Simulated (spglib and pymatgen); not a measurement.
## NdRh3C in Pm-3m

Space group Pm-3m (No. 221); a = b = c = 4.207 Å, α = β = γ = 90.00°

```json
[
 {"atom": "Nd", "site": "1a", "symmetry": "m-3m", "x": "0.0000", "y": "0.0000", "z": "0.0000"},
 {"atom": "Rh", "site": "3c", "symmetry": "4/mm.m", "x": "0.0000", "y": "0.5000", "z": "0.5000"},
 {"atom": "C", "site": "1b", "symmetry": "m-3m", "x": "0.5000", "y": "0.5000", "z": "0.5000"}
]
```

What layers does a cut along (111) meet, and what is the surface unit cell?

Surface mesh 5.949 Å × 5.949 Å, angle 120.0°, area 30.65 Å². The stacking repeats (up to a lateral shift) every 2.429 Å. Layers (atoms within 0.1 Å grouped), per mesh:

```tsv
layer	height (Å)	atoms	gap to next (Å)
1	0.00	Nd Rh3	1.21
2	1.21	C	1.21
```

Coordinates from mp-16287 of the Materials Project (computed, not measured). Analysis: spglib and pymatgen, 0.01 Å.
